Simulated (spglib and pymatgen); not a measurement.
**Be$_{3}$Fe: one structure**

```
CELL_PARAMETERS angstrom
      3.23900     0.00000     0.00000
      0.00000     3.23900     0.00000
      0.00000     0.00000     3.23900
ATOMIC_POSITIONS crystal
  Be 0.00000 0.50000 0.50000
  Be 0.50000 0.00000 0.50000
  Be 0.50000 0.50000 0.00000
  Fe 0.00000 0.00000 0.00000
```

Q: Give it as an XYZ file.

A: 
```xyz
4
Lattice="3.2390 0.0000 0.0000 0.0000 3.2390 0.0000 0.0000 0.0000 3.2390" Properties=species:S:1:pos:R:3 pbc="T T T"
Be     0.0000     1.6195     1.6195
Be     1.6195     0.0000     1.6195
Be     1.6195     1.6195     0.0000
Fe     0.0000     0.0000     0.0000
```

Coordinates from mp-983590 of the Materials Project (computed, not measured). (spglib and pymatgen; tolerance 0.01 Å.)
